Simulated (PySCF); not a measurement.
Gas-phase reaction: GaHCl2 + N + H = GaCl2NH2

Method: PySCF energies plus ideal-gas RRHO corrections (1 bar). † marks an energy on the PBE0/def2-TZVP geometry and frequencies; other levels use their own. 6-31G* has spherical d functions here. Open shells (unrestricted): N (multiplicity 4), H (multiplicity 2); the rest are closed-shell singlets. Ga: all electrons, no relativistic terms. GaHCl2, GaCl2NH2: computed as isolated molecules; such fragments, hydroxides, amides, oligomers or adducts are transient or little studied in the gas. Warning, point group unlike the PBE0 one: GaCl2NH2 (PBE/def2-SVP).

LDA/def2-TZVP† gives ΔH°(298 K) = -903 kJ.

What do ωB97M-V/def2-TZVP†, HF/6-31G*, PBE/def2-SVP give?

ωB97M-V/def2-TZVP†: -765 kJ; HF/6-31G*: -412 kJ; PBE/def2-SVP: -784 kJ. For scale, ΔH°(298 K) is -903 kJ at this level, -765 kJ at ωB97M-V/def2-TZVP†, and runs from -1122 to -412 kJ over the 20 levels computed.
